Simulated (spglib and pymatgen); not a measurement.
TaCoNi2: one structure

Given:

```
CELL_PARAMETERS angstrom
      4.14707     0.00000     0.00000
      0.00000     2.59248     4.40841
      0.00000    -2.59248     4.40841
ATOMIC_POSITIONS crystal
  Ta 0.00000 0.33776 0.33776
  Ta 0.50000 0.66194 0.66194
  Co 0.00000 0.84425 0.31913
  Co 0.00000 0.31913 0.84425
  Ni 0.00000 0.83959 0.83959
  Ni 0.50000 0.15636 0.68094
  Ni 0.50000 0.68094 0.15636
  Ni 0.50000 0.15979 0.15979
```

Problem. Determine the space group and list the independent atoms.

Solution. Orthorhombic, point group mm2, Pearson symbol oS16; the primitive cell holds 8 atoms. Sites, in one of the equivalent choices of origin:

Space group Amm2 (No. 38); a = 4.147 Å, b = 5.185 Å, c = 8.817 Å, α = 90.00°, β = 90.00°, γ = 90.00°

```
atom  site  symmetry       x       y       z
----  ----  --------  ------  ------  ------
Ta      2a       mm2  0.0000  0.0000  0.3378
Ta      2b       mm2  0.5000  0.5000  0.1619
Co      4d       m..  0.0000  0.2374  0.0817
Ni      2a       mm2  0.0000  0.0000  0.8396
Ni      4e       m..  0.5000  0.2623  0.4186
Ni      2b       mm2  0.5000  0.5000  0.6598
```

Coordinates from mp-1218015 of the Materials Project (computed, not measured). Analysis: spglib and pymatgen, 0.01 Å.
